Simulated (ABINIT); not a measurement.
**ABINIT run on NiSb (P1, 4 atoms in the cell): self-consistent single point**

Method of the run: PBE, norm-conserving pseudopotentials (PseudoDojo nc-sr-05 PBE standard) (plane waves; ABINIT).

Input:

```
# NiSb, PseudoDojo nc-sr-05 PBE standard
pp_dirpath "./"
pseudos "Ni.upf, Sb.upf"
acell 3.9296700000 3.9296699580 5.1161900000 Angstrom
rprim
         1.0000000000    0.0000000000    0.0000000000
        -0.5000000053    0.8660254007    0.0000000000
         0.0000000000    0.0000000000    1.0000000000
natom 4
ntypat 2
znucl 28 51
typat 1 1 2 2
xred
         0.9938940000    0.9968540000    0.0015540000
         0.9982670000    0.0015510000    0.5039650000
         0.3415920000    0.6676070000    0.2496330000
         0.6662470000    0.3339880000    0.7448480000
ecut 49
occopt 7
tsmear 0.272 eV
nband 42
kptopt 1
ngkpt 5 5 4
nshiftk 1
shiftk 0 0 0
nstep 80
tolvrs 1.0e-12
prtwf 0
prtden 0
enunit 1
```

Log, with long lists cut:

```
 Symmetries : space group P1 (#  1); Bravais aP (primitive triclinic)

 -outvars: echo values of preprocessed input variables --------
            acell      7.4260000926E+00  7.4260000132E+00  9.6681979438E+00 Bohr
             ecut      4.90000000E+01 Hartree
           enunit           1
              ixc     -101130
         kptrlatt        5    0    0      0    5    0      0    0    4
          kptrlen      3.71300001E+01
            natom           4
            nband          42
            ngfft          48      48      64
             nkpt          51
            nstep          80
             nsym           1
           ntypat           2
           occopt           7
            rprim      1.0000000000E+00  0.0000000000E+00  0.0000000000E+00
                      -5.0000000530E-01  8.6602540070E-01  0.0000000000E+00
                       0.0000000000E+00  0.0000000000E+00  1.0000000000E+00
          spgroup           1
           tolvrs      1.00000000E-12
           tsmear      9.99581651E-03 Hartree
            typat      1  1  2  2
             xred      9.9389400000E-01  9.9685400000E-01  1.5540000000E-03
                       9.9826700000E-01  1.5510000000E-03  5.0396500000E-01
                       3.4159200000E-01  6.6760700000E-01  2.4963300000E-01
                       6.6624700000E-01  3.3398800000E-01  7.4484800000E-01
            znucl       28.00000   51.00000

== DATASET  1 ==================================================================

 Real(R)+Recip(G) space primitive vectors, cartesian coordinates (Bohr,Bohr^-1):
 R(1)=  7.4260001  0.0000000  0.0000000  G(1)=  0.1346620  0.0777471  0.0000000
 R(2)= -3.7130000  6.4311046  0.0000000  G(2)=  0.0000000  0.1554943  0.0000000
 R(3)=  0.0000000  0.0000000  9.6681979  G(3)=  0.0000000  0.0000000  0.1034319
 Unit cell volume ucvol=  4.6172784E+02 bohr^3
 Angles (23,13,12)=  9.00000000E+01  9.00000000E+01  1.20000000E+02 degrees

 getcut: wavevector=  0.0000  0.0000  0.0000  ngfft=  48  48  64
         ecut(hartree)=     49.000   => boxcut(ratio)=   2.05127

12 -101130 2 -1 1372                          pspcod,pspxc,lmax,lloc,mmax
     nproj     2     2     2     0

12 -101130 3 -1 1434                          pspcod,pspxc,lmax,lloc,mmax
     nproj     2     2     2     2

   9.89469933E+03                                ecore*ucvol(ha*bohr**3)

_setup2: Arith. and geom. avg. npw (full set) are    7566.430    7566.423

--- !BeginCycle
solver: {iscf: 7, nstep: 80, nline: 4, wfoptalg: 0, }
tolerances: {tolvrs: 1.00E-12, }
...

     iter   Etot(hartree)      deltaE(h)  residm     vres2
 ETOT  1  -514.91554768979    -5.149E+02 3.614E-01 3.152E+03
 ETOT  2  -512.59460965035     2.321E+00 1.070E-01 3.096E+04
 ETOT  3  -515.94025501751    -3.346E+00 3.486E-02 9.882E+03
 ETOT  4  -515.98628081787    -4.603E-02 1.256E-01 9.640E+03
 ETOT  5  -515.98389969719     2.381E-03 8.706E-03 9.735E+03
 ETOT  6  -516.01431871340    -3.042E-02 2.926E-03 9.492E+03
   [... 11 lines left out ...]
 ETOT 18  -517.48385568546    -1.397E-10 9.652E-05 4.217E-09
 ETOT 19  -517.48385568547    -7.276E-12 6.419E-05 2.004E-10
 ETOT 20  -517.48385568546     7.049E-12 8.914E-05 1.233E-11
 ETOT 21  -517.48385568547    -9.663E-12 5.745E-05 3.136E-12
 ETOT 22  -517.48385568547     4.547E-13 7.968E-05 1.094E-13

 At SCF step   22       vres2   =  1.09E-13 < tolvrs=  1.00E-12 =>converged.

 Cartesian components of stress tensor (hartree/bohr^3)
  sigma(1 1)= -1.51214560E-04  sigma(3 2)=  6.68944307E-07
  sigma(2 2)= -1.47340615E-04  sigma(3 1)=  2.11865142E-06
  sigma(3 3)= -1.34295060E-04  sigma(2 1)= -1.85166455E-05

 ----iterations are completed or convergence reached----

 reduced coordinates (array xred) for    4 atoms
       0.993894000000      0.996854000000      0.001554000000
       0.998267000000      0.001551000000      0.503965000000
       0.341592000000      0.667607000000      0.249633000000
       0.666247000000      0.333988000000      0.744848000000
 cartesian forces (eV/Angstrom) at end:
    1      0.20934666573235     0.07817137855280    -0.02835705729946
    2      0.16470937643375     0.00749071082156    -0.19860309387378
    3     -0.33609034033030    -0.05917680291397    -0.00906233448229
    4     -0.03796570183579    -0.02648528646038     0.23602248565554
 frms,max,avg= 1.5592723E-01 3.3609034E-01  -9.157E-07 -3.610E-07 -6.929E-06 e/A
 length scales=  7.426000092617  7.426000013248  9.668197943808 bohr
              =  3.929670000000  3.929669958000  5.116190000000 angstroms
 Fermi (or HOMO) energy (eV) =   6.99663   Average Vxc (eV)= -12.26354
 Eigenvalues (   eV  ) for nkpt=  51  k points:
 kpt#   1, nband= 42, wtk=  0.01000, kpt=  0.0000  0.0000  0.0000 (reduced coord)
 -96.36188  -96.31776  -56.78025  -56.76660  -56.75195  -56.73168  -56.71630  -56.65755
 -22.31000  -22.30458  -22.28733  -22.27027  -22.25890  -22.25843  -22.25810  -22.25671
 -22.24797  -22.24533   -6.00668   -1.43578    0.73801    3.03612    3.05116    3.80754
   4.41679    4.42013    4.87569    4.87695    5.64661    5.66313    6.95751    7.49983
   7.65940    9.42965    9.51371   10.14432   11.04696   12.31419   13.38942   13.56653
  14.95936   15.02126
 prteigrs : prtvol=0 or 1, do not print more k-points.

--- !EnergyTerms
comment             : Components of total free energy in Hartree
kinetic             :  2.65327284397009E+02
hartree             :  1.57034138414507E+02
xc                  : -8.84381349358478E+01
Ewald energy        : -3.14004083512134E+02
psp_core            :  2.14297222529933E+01
local_psp           : -4.09396337456224E+02
non_local_psp       : -1.49432977077176E+02
internal            : -5.17480387916872E+02
'-kT*entropy'       : -3.46776859730256E-03
total_energy        : -5.17483855685469E+02
total_energy_eV     : -1.40814518384101E+04
band_energy         : -5.18812478799190E+01
...

-Cartesian components of stress tensor (GPa)         [Pressure=  4.2450E+00 GPa]
- sigma(1 1)= -4.44888520E+00  sigma(3 2)=  1.96810177E-02
- sigma(2 2)= -4.33490983E+00  sigma(3 1)=  6.23328664E-02
- sigma(3 3)= -3.95109643E+00  sigma(2 1)= -5.44778428E-01

 Calculation completed.
```

The run converged in 22 iterations.

The starting cell comes from a database of computed structures (which also holds hypothetical and non-ambient phases and stackings), without a prior relaxation at this level. Its atoms were displaced at random from the sites of space group no. 194. Spin polarisation is off. With a pressure of about 4 GPa the cell is away from its equilibrium volume at this level.

Cost on one core of a shared machine: roughly 10 min.
